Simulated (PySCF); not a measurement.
Gas-phase reaction: ZrCl4.H2O + O = ZrCl4 + 2 OH

Method: PySCF energies (xtb for GFN2) plus ideal-gas RRHO corrections (1 bar). † marks an energy on the PBE0/def2-TZVP geometry and frequencies; other levels use their own. MP2 and CCSD(T) freeze the core. Open shells (unrestricted): O (multiplicity 3, electronic degeneracy 9), OH (multiplicity 2, electronic degeneracy 4); the rest are closed-shell singlets. GFN2 has no spin-polarisation term. Spin-orbit splitting is ignored; it lowers the true energy and changes the entropy of O, OH. Zr: scalar-relativistic def2 core potential, no spin-orbit coupling. Adducts (ZrCl4.H2O) have no counterpoise correction, and HF, PBE, BLYP, B3LYP and PBE0 lack dispersion. ZrCl4.H2O: computed as isolated molecules; such fragments, hydroxides, amides, oligomers or adducts are transient or little studied in the gas. MP2 isn't extrapolated to the basis-set limit; its ΔH°(298 K) is 171.6 kJ in def2-SVP and 151.9 kJ in def2-TZVPP. CCSD(T) isn't extrapolated to the basis-set limit. The harmonic model lacks anharmonicity and excited electronic states, which grow with temperature; levels with a mode under 35 cm⁻¹ are left out. Soft modes under 120 cm⁻¹ make the harmonic entropy rough for ZrCl4.H2O, ZrCl4.

ΔH° and ΔS° at 298 K: BLYP/def2-TZVP† 82 kJ, 132 J/K; CCSD(T)/def2-SVP† 157 kJ, 132 J/K; GFN2-xTB 101 kJ, 129 J/K; MP2/def2-TZVPP† 152 kJ, 132 J/K.

**Question.** With the heat capacities included, give log10 K (1 bar) at 500, 800, 1600, 1800, 2500 K from BLYP/def2-TZVP†, CCSD(T)/def2-SVP†, GFN2-xTB, MP2/def2-TZVPP†.

**Answer.** 
| T (K) | BLYP/def2-TZVP† | CCSD(T)/def2-SVP† | GFN2-xTB | MP2/def2-TZVPP† |
|---|---|---|---|---|
| 500 | -1.8 | -9.6 | -3.9 | -9.0 |
| 800 | 1.3 | -3.5 | -0.1 | -3.2 |
| 1600 | 3.7 | 1.2 | 2.8 | 1.4 |
| 1800 | 3.9 | 1.7 | 3.1 | 1.9 |
| 2500 | 4.3 | 2.8 | 3.6 | 2.9 |
